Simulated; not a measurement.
# What W2NO2 monolayer distorts into

Aim: this structure of W2NO2 monolayer is to be tested for unstable modes, and one is followed downhill.

Program: an electronic-structure code. Level of theory: DFT LDA, scalar-relativistic, plane waves, PAW. Results are calculated unless marked as measured.

## (1) Starting point

The cell holds 5 atoms: 1 N, 2 W and 2 O. Cell: a = 3.136 Å, b = 3.136 Å, c = 32.600 Å, α = 90.0°, β = 90.0°, γ = 120.0°. Vacuum lies along c.

## (2) The dispersion

The cell comes from relaxations at this level that are not shown. Stability and thermal properties need the whole zone. Linear response on a 2×2×1 q mesh gives force constants as far as a supercell of that size would.

input.yaml

```yaml
crystal:
  lattice:
    - [3.1360870587, 0.0, 0.0]
    - [-1.5680435294, 2.7159310613, 0.0]
    - [0.0, 0.0, 32.6]
  atoms:
    - { symbol: "N", position: [0.0, 0.0, 0.3067484663] }
    - { symbol: W, position: [0.3333333333, 0.6666666667, 0.3382181706] }
    - { symbol: W, position: [0.6666666667, 0.3333333333, 0.2752787619] }
    - { symbol: O, position: [0.6666666667, 0.3333333333, 0.3694405224] }
    - { symbol: O, position: [0.3333333333, 0.6666666667, 0.2440564101] }
  periodic: [true, true, false]
kpoints:
  mp_grid: { grid: [18, 18, 1] }
hamiltonian:
  xc: lda
scf:
  occupations: { method: methfessel_paxton, width: 0.15 }
output:
  eigenvalues: true
phonons:
  method: dfpt
  qmesh: [2, 2, 1]
  temperatures: { t_max: 1000, t_step: 50 }
  qpath:
    path:
      - [0.0, 0.0, 0.0]
      - [0.5, 0.0, 0.0]
      - [0.33333333, 0.33333333, 0.0]
      - [0.0, 0.0, 0.0]
    npoints: 10
```

Command:

```bash
dft run input.yaml --threads 8 --pin off --max-ram 14336MiB --backend cpu --events-out ev --progress --plain --runs-dir out
```

Numbers of over 12 decimals in the logs are rounded to 6 here.

The log of the run:

```text
Warning: crystal.symmetry: narrowed to the stabiliser of the run's FFT grids — unitary ops 12 → 6. A phonons.method: dfpt run fills in the rows of the dynamical matrix that it does not solve by its symmetry operations, which is exact only for operations that map its FFT grids onto themselves: filled in by any other, the frequencies could depend on the order in which like atoms are typed, or, by more than the grids' own error, on where the crystal sits among the grids' points. Excluded: 6 operations. The run can therefore solve more perturbations, solve them on more k-points, or both, and cost more. [rest of the remark cut]
Engine: dft, x86_64-unknown-linux-gnu
Pseudopotentials: kind: paw
Pseudopotential: N, paw, valence charge 5, recommended cutoff 420 eV (normal), N.paw
Pseudopotential: W, paw, valence charge 14, recommended cutoff 420 eV (normal), W.paw
Pseudopotential: O, paw, valence charge 6, recommended cutoff 420 eV (normal), O.paw
Functional definition: SPW92
  exchange = slater_x
  correlation = pw_c
Crystal: 5 atoms, lattice volume = 277.667 Å³
Basis set: ecut = 420 eV, 5401 PW (Γ), exchange–correlation on 48×48×450 points (8 copies of the dense FFT grid, shifted against one another)
Bands: 28, of which v1, the nominal top of the filled ones, is band 23 counted from 1 (22 counted from 0)
Symmetry: 12 space group operations
k-points: 37 of 324 (irreducible under 6 space group operations, time reversal used)
Non-local potential: N, projectors of the file, l = 0: 2, l = 1: 2, l = 2: 1
Non-local potential: W, projectors of the file, l = 0: 3, l = 1: 2, l = 2: 2, l = 3: 1
Non-local potential: O, projectors of the file, l = 0: 2, l = 1: 2, l = 2: 1
PAW form: soft (Blöchl's): semilocal exchange-correlation on the pseudo side does not see the compensation charge
PAW frozen core: N, regenerated for the run's functional, and the local potential with it (the file was generated under x = pbe(κ = 0.804, μ = 0.219515), c = pbe(β = 0.066725))
PAW frozen core: W, regenerated for the run's functional, and the local potential with it (the file was generated under x = pbe(κ = 0.804, μ = 0.219515), c = pbe(β = 0.066725))
PAW frozen core: O, regenerated for the run's functional, and the local potential with it (the file was generated under x = pbe(κ = 0.804, μ = 0.219515), c = pbe(β = 0.066725))
PAW one-centre angular grid: N, 110 points (default); XC on 64 Gauss nodes
PAW one-centre angular grid: W, 590 points (default); XC on 64 Gauss nodes
PAW one-centre angular grid: O, 110 points (default); XC on 64 Gauss nodes
Initial density: superposition of atomic densities (neutral atoms: chi_scale 0, normalization atom), corrected by the library's trained network
Initial wavefunctions: pseudopotential atomic-orbital guess
Functional: x = slater, c = lda
SCF iter   1: F=—  HF=-21744.208170 eV  |F-HF|=—  |Δ(HF+E_count)|=         —  Δρ=6.89e-3  dr2=2.00e-1  ethr=1.77e-3  ⟨swp⟩=13.7  Hψ=8433  notcnv=0
preconditioner: auto → LDOS  [metal: Δε(μ)=0.001 eV  Ē_g=10.319 eV  σ=0.150 eV  W_gap=0.01  n_scr=20 (ndim 8)  ℏωp=12.0 eV  f_vac=0.790  D(μ)=2.41/eV (n_scr^D=12)  β→1.0]
SCF iter   2: F=—  HF=-21744.208320 eV  |F-HF|=—  |Δ(HF+E_count)|=   1.51e-4  S|Δr|=    0.00e0  Δρ=5.56e-3  dr2=1.22e-1  ethr=4.43e-4  ⟨swp⟩=3.8  Hψ=2728  notcnv=0  defer=37
SCF iter   3: F=—  HF=-21744.185441 eV  |F-HF|=—  |Δ(HF+E_count)|=   2.29e-2  S|Δr|=    0.00e0  Δρ=7.46e-4  dr2=1.35e-3  ethr=2.71e-4  ⟨swp⟩=3.2  Hψ=1960  notcnv=0  defer=37
SCF iter   4: F=—  HF=-21744.186069 eV  |F-HF|=—  |Δ(HF+E_count)|=   6.28e-4  S|Δr|=    0.00e0  Δρ=2.25e-4  dr2=1.82e-4  ethr=2.99e-6  ⟨swp⟩=3.9  Hψ=2866  notcnv=0  defer=26
SCF iter   5: F=—  HF=-21744.186027 eV  |F-HF|=—  |Δ(HF+E_count)|=   4.19e-5  S|Δr|=    0.00e0  Δρ=9.18e-5  dr2=1.32e-5  ethr=4.04e-7  ⟨swp⟩=3.4  Hψ=2332  notcnv=0  defer=26
SCF iter   6: F=—  HF=-21744.186036 eV  |F-HF|=—  |Δ(HF+E_count)|=   8.60e-6  S|Δr|=    0.00e0  Δρ=2.72e-5  dr2=1.60e-6  ethr=2.93e-8  ⟨swp⟩=3.7  Hψ=2499  notcnv=0  defer=26
SCF iter   7: F=—  HF=-21744.185850 eV  |F-HF|=—  |Δ(HF+E_count)|=   1.86e-4  S|Δr|=    0.00e0  Δρ=6.44e-6  dr2=9.04e-8  ethr=3.55e-9  ⟨swp⟩=4.0  Hψ=2536  notcnv=0  defer=22
SCF iter   8: F=—  HF=-21744.185851 eV  |F-HF|=—  |Δ(HF+E_count)|=   6.73e-7  S|Δr|=    0.00e0  Δρ=1.19e-6  dr2=4.01e-9  ethr=2.01e-10  ⟨swp⟩=3.2  Hψ=2290  notcnv=0  defer=22
SCF iter   9: F=—  HF=-21744.185851 eV  |F-HF|=—  |Δ(HF+E_count)|=   8.55e-8  S|Δr|=    0.00e0  Δρ=2.04e-7  dr2=8.10e-11  ethr=8.91e-12  ⟨swp⟩=4.4  Hψ=2964  notcnv=0  defer=22
SCF iter  10: F=-21744.185851 eV  HF=-21744.185851 eV  |F-HF|=9.82e-11  |Δ(HF+E_count)|=   3.21e-9  S|Δr|=    0.00e0  Δρ=3.27e-8  dr2=1.80e-12  ethr=1.00e-12  ⟨swp⟩=25.4  Hψ=10870  notcnv=0
SCF 1 converged in 10 iterations: F = -21744.185851 eV  dr2 = 1.80e-12
  greatest PAW one-centre occupation: 1.000 electrons in one spin orbital (limit 2), on the W atom at site 2 (counted from 0), in its partial waves of l = 0
phonons: the bands overlap, so this run is a metal and interpolates without the dipole-dipole term. If the crystal is really an insulator or semiconductor, its LO-TO splitting is missing
NSCF: frozen V_eff on 37 k-points
WARN: eigensolver did not converge (k=7): 1 band(s) unlocked after 2 eigensolves, warm-restarted (20 sweeps on the last) at ethr=1.64e-12 eV (storage-precision floor; scheduled 1.00e-12 eV) (lowest unlocked band 27, counted from 0; max residual 3.16e-5 eV among the unlocked bands, 3.16e-5 eV over every band; other slots of this pass that fall short are told together in one closing line; warning suppressed until the next SCF loop or pass starts)
WARN: eigensolver did not converge in 4 slots of this pass, the one above among them; of largest residual over every band (k=27): 1 band(s) unlocked (lowest unlocked band 27, counted from 0; max residual 4.44e-5 eV among the unlocked bands, 4.44e-5 eV over every band); of lowest unlocked band (k=7): band 27
NSCF: frozen V_eff on 91 k-points
DFPT response loops at q = (0, 0, 0) (fractional): preconditioner auto → none (partly filled bands, converged f_vac=0.788); β = 0.50; Broyden in place of MSR1
NSCF: frozen V_eff on 182 k-points
DFPT response loops at q = (0, -0.5, 0) (fractional): mixed as the last ones told, above
SCF converged after 10 iterations
Stability not checked: this state was not tested for a lower state beside it, because cold or Methfessel-Paxton smearing, or corrected tetrahedra, fill the levels in a way that the test cannot read (fill_not_monotonic; see scf.lower_state_search)
Free energy (F): -21744.185851 eV
Harris-Foulkes:  -21744.185851 eV  (|F-HF|=9.82e-11)
Internal energy: -21744.188293 eV  (E = F + TS)
E sigma→0 (E₀):  -21744.186461 eV
Entropy (-TS):   0.002442 eV (0.488 meV/atom)
Fermi energy:    -5.745828 eV
--- Per-component energies (eV) ---
  E_band       = -1270.914195
  E_kinetic    = 1390.432176
  E_local      = -142532.238868  (includes V_loc(G=0)·N_el)
  E_nonlocal   = 159.595688
  E_hartree    = 70403.876068
  E_xc         = -735.708397
  E_vxc        = -741.784424  (∫ρ·V_xc dr)
  E_paw        = -17032.180278  (= ΣΔE_a)
  E_vpaw       = -354.675918  (= ΣTr[D̂ρ^β])
  E_aug_tail   = 0.004981  (compensation charges beyond the density's cutoff)
  E_ewald      = 66601.190144
  E_core_change = 0.840193  (= ΣΔE_core)
  E_smearing   = 0.002442  (= −TS)
  E_closure    = -0.000000  (closes the sum)
  Σ components = -21744.185851   (vs F -21744.185851, Δ=0.00e0)
--- Band table (eV; the first three rows and the last of 37) ---
  k-point 0: bands = [... 19 lower, -9.5367, -8.6309, -8.6309, -6.4391, -4.6173, -4.6173, -4.3316, -2.8100, ... 1 higher]
  k-point 1: bands = [... 19 lower, -9.4489, -8.3865, -8.3620, -6.4866, -4.5846, -4.5392, -4.3031, -2.9291, ... 1 higher]
  k-point 2: bands = [... 19 lower, -9.3060, -8.1193, -7.8972, -6.5139, -4.4705, -4.3736, -4.2120, -3.1209, ... 1 higher]
  k-point 36: bands = [... 19 lower, -10.6084, -6.7983, -6.7983, -6.6367, -3.7821, -3.7821, -3.1373, -1.3061, ... 1 higher]
--- Phonons (Γ-DFPT): 10 representative perturbations + reference (Σ response iterations 58) ---
  ASR residual: 6.884e-5 → 0.000e0 eV/Å²; symmetrization residual: 1.117e-5 eV/Å²
  The last average, over the group as it would stand without the narrowing to the FFT grids, took up to 6.429e-6 eV/Å² of the zone centre's force constants
  ASR residual per site (eV/Å²): 6.88e-5 3.25e-5 1.96e-5 4.02e-5 3.60e-5
  Γ frequencies (cm⁻¹): 0.00 0.00 0.00 123.51 123.51 234.93 391.35 391.35 432.01 432.01 464.32 542.40 554.14 716.77 716.77
--- Phonons (arbitrary-q DFPT): 2 irreducible q on the 2×2×1 mesh ---
  q = [0.0000, 0.0000, 0.0000] (star 1, of the zone-centre solve; hermiticity 6.70e-7, symmetrization 5.12e-11, taken by the last average 1.93e-7): -0.00 0.00 0.00 123.51 123.51 234.93 391.35 391.35 432.01 432.01 464.32 542.40 554.14 716.77 716.77
  q = [0.0000, -0.5000, 0.0000] (star 3, 15 solved perturbations on 91 of 324 k-point pairs; hermiticity 2.60e-7, symmetrization 9.90e-11, taken by the last average 1.70e-7): -134.02 -50.87 135.97 144.71 151.21 236.84 407.90 418.49 419.63 442.01 457.17 493.16 517.13 693.66 724.37
  sum rule: each row above includes the acoustic sum rule's correction from the zone centre's row sums; it moved no ω² by more than (1.16 cm⁻¹)²
  mesh force constants: q→R imaginary residual 2.40e-17; ASR residual 6.884e-5 → 0.000e0 eV/Å²; symmetrization residual 2.132e-14 eV/Å²
  interpolated dispersion: 31 rows × 15 modes
  density of states and harmonic sums: on the 24×24×1 q-mesh, interpolated from the force constants of a 2×2×1 supercell (no non-analytic term)
  largest difference from the sums on the solved wave vectors: F 3.25e-1 eV, S 4.53e-4 and C_V 1.29e-4 eV/K
  zero-point energy: 0.327798 eV/cell   skipped modes (ω ≤ 0): 48, of them read as no rigid motion or as one in doubt: 45 (7.535e-1 modes/cell left out, lowest -134.02 cm⁻¹)   left out of the sums: 5.06e-2 of the cell's modes: C_V's classical limit lies that fraction below 3 k_B per atom; for a crystal, a wire or a layer, F and S can be off by more, and a phonons.interpolated_qmesh denser along its periods is the remedy for the sampling
```

It took 8.3 min on 8 threads of Intel Xeon Platinum 8488C (Sapphire Rapids), shared host; peak memory 2.1 GiB.

The column dr2 measures how far the density is from self-consistency, as an energy; F and HF (Harris–Foulkes) agree once it is small.

Numbers from this step:

```yaml
gap_on_the_k_mesh: 0 eV
sum_rule_residual_before_enforcement: 6.88e-5 eV/Å²
lowest_frequency_on_the_path: -134.0 cm⁻¹
point_group: -3m
highest_frequency_on_the_path_or_at_a_solved_wavevector: 724.4 cm⁻¹
area_per_atom: 1.703 Å²
highest_optical_mode_at_the_zone_centre_no_lo_to_term: 716.8 cm⁻¹
lowest_optical_zone_centre_mode: 123.5 cm⁻¹
lowest_mode_on_the_q_mesh_acoustic_modes_at_gamma_apart: -134.0 cm⁻¹
```

Frequencies (cm⁻¹) solved at each irreducible wavevector; negative means imaginary. Frequencies by wavevector, by row:

```
q in reciprocal lattice units  star  mode 1  mode 2  mode 3  mode 4  mode 13  mode 14  mode 15
                        0 0 0     1       0       0       0   123.5    554.1    716.8    716.8
                     0 -0.5 0     3    -134   -50.9     136   144.7    517.1    693.7    724.4
```

Interpolated from a 2×2×1 q mesh, rough between the solved points. The phonon branches at the labelled points (cm⁻¹):

```
  point  branch 1  branch 2  branch 3  branch 4  branch 12  branch 13  branch 14  branch 15
      Γ         0         0         0       124        542        554        717        717
halfway        47        69        95       124        505        518        699        715
      M      -134       -51       136       145        493        517        694        724
halfway      -109        80       134       138        486        510        694        717
      K       -75       119       119       137        475        502        702        702
halfway        43        90       104       116        497        507        696        715
      Γ         0         0         0       124        542        554        717        717
```

Symmetry leaves 2 wavevectors to solve. The lowest mode among them, the acoustic zeros apart, lies at q = (0, -0.5, 0) and is imaginary, 134.0i cm⁻¹, so the energy falls along it.

## (3) The mode frozen in, largest atomic shift 0 Å

The mode followed lies at q = (0, -0.5, 0) with frequency 134.0i cm⁻¹, the softest among the wavevectors solved. At small amplitude the distorted cell has space group no. 11 by a symmetry search on the positions. The undistorted cell that holds it gives the zero of energy on the same k mesh.

System of this step: W2NO2 monolayer. The cell holds 10 atoms: 2 N, 4 W and 4 O. Cell: a = 3.136 Å, b = 5.432 Å, c = 32.600 Å, α = 90.0°, β = 90.0°, γ = 90.0°. It derives from W2NO2. Vacuum lies along c.

input.yaml

```yaml
crystal:
  lattice:
    - [3.1360870587, 0.0, 0.0]
    - [0.0, 5.4318621226, 0.0]
    - [0.0, 0.0, 32.6]
  atoms:
    - { symbol: "N", position: [0.5, 0.5, 0.3067484663] }
    - { symbol: "N", position: [0.0, 0.0, 0.3067484663] }
    - { symbol: W, position: [0.0, 0.3333333333, 0.3382181706] }
    - { symbol: W, position: [0.5, 0.8333333333, 0.3382181706] }
    - { symbol: W, position: [0.5, 0.1666666667, 0.2752787619] }
    - { symbol: W, position: [1.0, 0.6666666667, 0.2752787619] }
    - { symbol: O, position: [0.5, 0.1666666667, 0.3694405224] }
    - { symbol: O, position: [1.0, 0.6666666667, 0.3694405224] }
    - { symbol: O, position: [0.0, 0.3333333333, 0.2440564101] }
    - { symbol: O, position: [0.5, 0.8333333333, 0.2440564101] }
  periodic: [true, true, false]
kpoints:
  mp_grid: { grid: [12, 8, 1] }
hamiltonian:
  xc: lda
scf:
  occupations: { method: methfessel_paxton, width: 0.15 }
output:
  forces: true
  stress: true
  eigenvalues: true
```

The log of the run:

```text
[...]
Crystal: 10 atoms, lattice volume = 555.334 Å³
Basis set: ecut = 420 eV, 10877 PW (Γ)
Bands: 55, of which v1, the nominal top of the filled ones, is band 45 counted from 1 (44 counted from 0)
Symmetry: 8 space group operations
[...]
k-points: 35 of 96
[...]
k-point 0: bands = [... 41 lower, -8.6284, -8.1575, -6.4374, -5.8243, -5.6373, -4.6162, -4.6150, -4.4080, ... 6 higher]
  k-point 1: bands = [... 41 lower, -8.3051, -8.1790, -6.4935, -5.9225, -5.6096, -4.5731, -4.5195, -4.2941, ... 6 higher]
  k-point 2: bands = [... 41 lower, -8.0816, -7.7791, -6.4933, -6.1783, -5.5777, -4.4234, -4.3352, -4.2445, ... 6 higher]
  k-point 34: bands = [... 41 lower, -8.1558, -5.8258, -5.8258, -5.6388, -5.6388, -4.4099, -4.4099, -4.0490, ... 6 higher]
[key lines of the parts left out:]
SCF converged after 8 iterations
Free energy (F): -43488.371197 eV
Fermi energy:    -5.738811 eV
P = ½ c Tr σ = 0.0499 N/m
```

Run time: 16 s. Hardware: 8 threads; peak memory 2.1 GiB; 97 s of CPU time.

This step gave:

```yaml
energy_from_the_undistorted_cell: 0 meV/atom
```

## (4) The mode frozen in, largest atomic shift 0.22 Å

The atoms are moved along the unstable eigenvector, the largest shift by 0.22 Å, with the cell fixed.

input.yaml

```yaml
crystal:
  lattice:
    - [3.1360870587, 0.0, 0.0]
    - [0.0, 5.4318621226, 0.0]
    - [0.0, 0.0, 32.6]
  atoms:
    - { symbol: "N", position: [0.5, 0.4915669704, 0.300147904] }
    - { symbol: "N", position: [0.0, 0.0084330296, 0.3133490285] }
    - { symbol: W, position: [0.0, 0.3511575793, 0.3378665848] }
    - { symbol: W, position: [0.5, 0.8155090874, 0.3385697564] }
    - { symbol: W, position: [0.5, 0.1488424207, 0.2756303477] }
    - { symbol: W, position: [1.0, 0.6844909126, 0.2749271761] }
    - { symbol: O, position: [0.5, 0.1676778754, 0.3660718492] }
    - { symbol: O, position: [1.0, 0.6656554579, 0.3728091956] }
    - { symbol: O, position: [0.0, 0.3323221246, 0.2474250833] }
    - { symbol: O, position: [0.5, 0.8343445421, 0.2406877369] }
  periodic: [true, true, false]
kpoints:
  mp_grid: { grid: [12, 8, 1] }
hamiltonian:
  xc: lda
scf:
  occupations: { method: methfessel_paxton, width: 0.15 }
output:
  forces: true
  stress: true
  eigenvalues: true
```

The log of the run:

```text
[...]
Crystal: 10 atoms, lattice volume = 555.334 Å³
Basis set: ecut = 420 eV, 10877 PW (Γ)
Bands: 55, of which v1, the nominal top of the filled ones, is band 45 counted from 1 (44 counted from 0)
Symmetry: 4 space group operations
[...]
k-points: 35 of 96
[...]
k-point 0: bands = [... 41 lower, -8.5321, -8.0539, -6.7151, -6.0257, -5.9019, -4.8065, -4.6807, -4.5808, ... 6 higher]
  k-point 1: bands = [... 41 lower, -8.3543, -7.9455, -6.7834, -6.0949, -6.0498, -4.7261, -4.6144, -4.5447, ... 6 higher]
  k-point 2: bands = [... 41 lower, -7.9732, -7.6971, -6.8471, -6.3902, -6.1905, -4.5611, -4.5124, -4.4092, ... 6 higher]
  k-point 34: bands = [... 41 lower, -8.1341, -5.9548, -5.9548, -5.7307, -5.7307, -4.7393, -4.7393, -4.0290, ... 6 higher]
[key lines of the parts left out:]
SCF converged after 8 iterations
Free energy (F): -43488.493889 eV
Fermi energy:    -6.009817 eV
P = ½ c Tr σ = -3.1087 N/m
```

Run time: 19 s. Hardware: 8 threads; peak memory 2.1 GiB; 1.7 min of CPU time.

Numbers from this step:

| Property | Result |
| --- | --- |
| energy from the undistorted cell | -12.27 meV/atom |

The energy, extrapolated to zero smearing, is -12.27 meV/atom against the undistorted cell.

## (5) Energy along the mode, all amplitudes (two of the runs are shown above)

An imaginary frequency means negative curvature, so the energy should fall and then rise again as anharmonic terms take over.

Numbers from this step:

```
depth at the lowest point sampled  : 12.27 meV/atom
largest atomic shift at that point : 0.22 Å
```

The energy from the parent by largest atomic shift:

```
largest atomic shift (Å)  energy from the parent (meV/atom)
                   0.000                                  0
                   0.040                                 -1
                   0.080                              -3.67
                   0.140                              -9.10
                   0.220                              -12.3
                   0.320                               10.5
```

Displacement at unit largest shift by atom:

```
atom  x (Å)   y (Å)   z (Å)   size
  N1  0.000  -0.208  -0.978  1.000
  N2  0.000   0.208   0.978  1.000
  W3  0.000   0.440  -0.052  0.443
  W4  0.000  -0.440   0.052  0.443
  W5  0.000  -0.440   0.052  0.443
  W6  0.000   0.440  -0.052  0.443
  O7  0.000   0.025  -0.499  0.500
  O8  0.000  -0.025   0.499  0.500
  O9  0.000  -0.025   0.499  0.500
 O10  0.000   0.025  -0.499  0.500
```

The lowest of the steps tried is at 0.22 Å, 12.3 meV/atom below the parent; the bottom of the well need not coincide with a step.

[end of part 1 of 3]

[Logs are printed without paths, hosts, clocks, repeated set-up lines and the standing remarks that a program may print on its own settings, such as how far it seeks lower states.]

[Hosts, paths, dates, database ids (printed as entryN), source tags and the programs' standing remarks are cut or masked in the printed files.]
